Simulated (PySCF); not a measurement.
Gas-phase reaction: 4 SiHI3 → 3 SiI4 + SiH4

Energies from PySCF, thermal terms from the rigid-rotor harmonic-oscillator model, ideal gas at 1 bar. † marks an energy on the PBE0/def2-TZVP geometry and frequencies; other levels use their own. MP2 freezes the core. All species are closed-shell singlets. I: scalar-relativistic def2 core potential, no spin-orbit coupling. MP2 isn't extrapolated to the basis-set limit.

MP2/def2-SVP† gives ΔH°(298 K) = -2 kJ.

Problem. What do LDA/def2-TZVP†, MP2/def2-TZVPP†, PBE0/def2-TZVP give?

Solution. LDA/def2-TZVP†: 8 kJ; MP2/def2-TZVPP†: -11 kJ; PBE0/def2-TZVP: 21 kJ. For scale, ΔH°(298 K) is -2 kJ at this level, 9 kJ at ωB97M-V/def2-TZVP†, and runs from -11 to 124 kJ over the 17 levels computed.
